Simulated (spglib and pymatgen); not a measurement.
# K2NbCuSe4: one structure

```
CELL_PARAMETERS angstrom
      0.00000     6.89089    12.18980
      2.88830     0.00000    12.18980
      2.88830     6.89089     0.00000
ATOMIC_POSITIONS crystal
  K  0.82038 0.82038 0.17962
  K  0.17962 0.17962 0.82038
  K  0.42962 0.42962 0.07038
  K  0.07038 0.07038 0.42962
  Nb 0.00000 0.00000 0.00000
  Nb 0.25000 0.25000 0.25000
  Cu 0.75000 0.75000 0.75000
  Cu 0.50000 0.50000 0.50000
  Se 0.16398 0.44988 0.54080
  Se 0.44988 0.16398 0.84534
  Se 0.84534 0.54080 0.44988
  Se 0.54080 0.84534 0.16398
  Se 0.08602 0.80012 0.70920
  Se 0.80012 0.08602 0.40466
  Se 0.40466 0.70920 0.80012
  Se 0.70920 0.40466 0.08602
```

Give it as an XYZ file.


```xyz
16
Lattice="0.0000 6.8909 12.1898 2.8883 0.0000 12.1898 2.8883 6.8909 0.0000" Properties=species:S:1:pos:R:3 pbc="T T T"
K      2.8883     6.8909    20.0005
K      2.8883     6.8909     4.3791
K      1.4442     3.4454    10.4740
K      1.4442     3.4454     1.7158
Nb     0.0000     0.0000     0.0000
Nb     1.4442     3.4454     6.0949
Cu     4.3325    10.3363    18.2847
Cu     2.8883     6.8909    12.1898
Se     2.8614     4.8566     7.4828
Se     2.9152     8.9252     7.4828
Se     2.8614     8.9252    16.8968
Se     2.9152     4.8566    16.8968
Se     4.3594     5.4798    10.8019
Se     1.4172     8.3020    10.8019
Se     4.3594     8.3020    13.5777
Se     1.4172     5.4798    13.5777
```

Structure: Materials Project mp-9003, relaxed with DFT. (spglib and pymatgen; tolerance 0.01 Å.)
